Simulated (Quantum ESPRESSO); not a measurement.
Field gradients of K2LiLaCl6 from a PBE PAW density (pw.x of a modified build of Quantum ESPRESSO, JTH datasets) with the all-electron reconstruction of Petrilli and co-workers. The input of pw.x:

```
&CONTROL
  calculation = 'scf'
  prefix = 'x'
  pseudo_dir = './pseudo'
  outdir = './out'
  tprnfor = .true.
/
&SYSTEM
  ibrav = 0
  nat = 10
  ntyp = 4
  ecutwfc = 60
  ecutrho = 240
  occupations = 'fixed'
  nbnd = 41
/
&ELECTRONS
  conv_thr = 1e-11
/
ATOMIC_SPECIES
K 39.098 K.GGA_PBE-JTH.UPF
Li 6.940 Li.GGA_PBE-JTH.UPF
La 138.905 La.GGA_PBE-JTH.UPF
Cl 35.450 Cl.GGA_PBE-JTH.UPF
CELL_PARAMETERS angstrom
    0.000000000000     5.327970000000     5.327970000000
    5.327970000000     0.000000000000     5.327970000000
    5.327970000000     5.327970000000     0.000000000000
ATOMIC_POSITIONS crystal
K      0.750000000000     0.750000000000     0.750000000000
K      0.250000000000     0.250000000000     0.250000000000
Li     0.500000000000     0.500000000000     0.500000000000
La     0.000000000000     0.000000000000    -0.000000000000
Cl     0.741060000000     0.258940000000     0.258940000000
Cl     0.258940000000     0.741060000000     0.741060000000
Cl     0.258940000000     0.741060000000     0.258940000000
Cl     0.741060000000     0.258940000000     0.741060000000
Cl     0.258940000000     0.258940000000     0.741060000000
Cl     0.741060000000     0.741060000000     0.258940000000
K_POINTS automatic
4 4 4 0 0 0
```
Geometry: a computed entry of the Materials Project; it was not checked against measured cells. It is K2LiLaCl6 in Fm-3m; whether this form has been observed was not checked. Stability against distortions was not tested. The run has no spin polarisation.

Vzz is the sum of three terms, each taken along its main axis: the smooth valence density, the ions (nucleus and frozen core) with the augmentation charges of all other spheres, and the all-electron minus smooth density in the atom's own sphere. The split hangs on the datasets.  Cores are frozen. Against all-electron runs on small test molecules, this scheme's |Vzz| missed by −3 to −9 % on Cl.

```tsv
site	smooth valence density	ions and other spheres	own sphere	Vzz (a.u.)
Cl (atoms 5, 6, 7, 8, 9, 10)	-0.189	0.199	?	?
```

Task: Fill in the missing entries.

Result: 
- Cl (atoms 5, 6, 7, 8, 9, 10), own sphere: 0.217
- Cl (atoms 5, 6, 7, 8, 9, 10), Vzz (a.u.): 0.227
